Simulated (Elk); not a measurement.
Worked example: self-consistent single point of LiCl (I4mm, 2 atoms in the cell) in Elk.

Method of the run: PBEsol, all-electron FP-LAPW, Elk's shipped species files, APW+lo basis with extra local orbitals in Elk.

```
LiCl
1.0
    0.00000     2.57771     2.57771
    2.57771     0.00000     2.57771
    2.57771     2.57771     0.00000
Li Cl
1 1
Direct
  0.00970   0.00970   0.99030
  0.50000   0.50000   0.50000
```

Reference input (self-consistent single point, DFT, PBEsol, all-electron FP-LAPW, Elk's shipped species files, APW+lo basis with extra local orbitals): xctype = 22; rgkmax = 7.5; stype = 3; swidth = 0.00183747 Ha; ngridk = 4 4 4; gmaxvr = 14 1/bohr; nxlo = 2; lorbcnd = true; lmaxi = 3. This run's input differs from it in these lines:

```diff
@@ -27,2 +27,8 @@
 
+epspot
+  3.7e-16
+
+epsengy
+  3.7e-14
+
 scale
```

Log, with long lists cut:

```
│ Self-consistent loop started │
│ Loop number : 1 │
 total energy                :     -470.849517919
│ Loop number : 2 │
 total energy                :     -470.821052940
RMS change in Kohn-Sham potential (target) :    22.05167988     (  0.3700000000E-15)
Absolute change in total energy (target)   :   0.2846497879E-01 (  0.3700000000E-13)
│ Loop number : 3 │
 total energy                :     -469.602212871
RMS change in Kohn-Sham potential (target) :    11.23250915     (  0.3700000000E-15)
Absolute change in total energy (target)   :    1.225956313     (  0.3700000000E-13)
│ Loop number : 4 │
   [... lines left out ...]
Absolute change in total energy (target)   :   0.9950440472E-09 (  0.3700000000E-13)
│ Loop number : 198 │
 total energy                :     -468.441714028
RMS change in Kohn-Sham potential (target) :   0.4443520396E-08 (  0.3700000000E-15)
Absolute change in total energy (target)   :   0.5833271643E-09 (  0.3700000000E-13)
│ Loop number : 199 │
 total energy                :     -468.441714029
RMS change in Kohn-Sham potential (target) :   0.6528973881E-08 (  0.3700000000E-15)
Absolute change in total energy (target)   :   0.2161186785E-09 (  0.3700000000E-13)
│ Loop number : 200 │
Reached self-consistent loops maximum

Energies :
 Fermi                       :     0.480387940361E-01
 total energy                :     -468.441714029

Density of states at Fermi energy :   0.5442322741E-07
 (states/Hartree/unit cell)

Estimated indirect band gap :   0.2182165775
 from k-point      1 to k-point      1
Estimated direct band gap   :   0.2182165775
 at k-point      1

Charges :
 core                        :    10.00000000
 valence                     :    10.00000000
 interstitial                :    2.220731623
 muffin-tins (core leakage)
  species :    1 (Li)
   atom    1                 :    2.102604961     (   0.000000000    )
  species :    2 (Cl)
   atom    1                 :    15.67666342     (  0.1559074597E-04)
 total in muffin-tins        :    17.77926838
 total calculated charge     :    19.99950239
 total charge                :    20.00000000
 error                       :   0.4976129716E-03

│ Self-consistent loop stopped │
```

The run ended unconverged after 200 iterations. 

The starting cell has typed, rounded lattice constants, without a prior relaxation at this level. Its lattice was rescaled by up to half a per cent. One atom was moved a little off its site on purpose. Values depend on the basis (sphere radii, cutoffs, local orbitals), which need not be converged.

Cost on one core of a shared machine: roughly 4 min.
